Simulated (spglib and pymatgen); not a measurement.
Rb$_{2}$LiHoCl$_{6}$ structure problem

The cell below is in an arbitrary setting: basis, origin, orientation and order of atoms are not standard.

```cif
data_Cl6HoLiRb2
_chemical_formula_sum 'Cl6 Ho1 Li1 Rb2'
_space_group_name_H-M_alt 'P 1'
_space_group_IT_number 1
_cell_length_a 12.76634
_cell_length_b 18.05432
_cell_length_c 12.76633
_cell_angle_alpha 19.471
_cell_angle_beta 33.557
_cell_angle_gamma 19.471
loop_
_space_group_symop_operation_xyz
  'x, y, z'
loop_
_atom_site_label
_atom_site_type_symbol
_atom_site_fract_x
_atom_site_fract_y
_atom_site_fract_z
_atom_site_occupancy
Cl1 Cl 0.87566 0.16711 0.93704 1
Cl2 Cl 0.37922 0.15999 0.94416 1
Cl3 Cl 0.88278 0.65643 0.94416 1
Cl4 Cl 0.87566 0.66355 0.44060 1
Cl5 Cl 0.37922 0.66355 0.93704 1
Cl6 Cl 0.88278 0.15999 0.44060 1
Ho1 Ho 0.37922 0.41177 0.44060 1
Li1 Li 0.37922 0.91177 0.44060 1
Rb1 Rb 0.37922 0.16177 0.44060 1
Rb2 Rb 0.37922 0.66177 0.44060 1
```

**Question.** Reduce this cell to its standard setting and name the space group.

**Answer.** Cubic, point group m-3m, Pearson symbol cF40; the primitive cell holds 10 atoms. Sites, in one of the equivalent choices of origin:

Space group Fm-3m (No. 225); a = b = c = 10.4237 Å, α = β = γ = 90.00°

```tsv
atom	site	symmetry	x	y	z
Rb	8c	-43m	0.2500	0.2500	0.2500
Li	4b	m-3m	0.5000	0.5000	0.5000
Ho	4a	m-3m	0.0000	0.0000	0.0000
Cl	24e	4m.m	0.0000	0.0000	0.2518
```

Coordinates from mp-1205883 of the Materials Project (computed, not measured). Analysis: spglib and pymatgen, 0.01 Å.
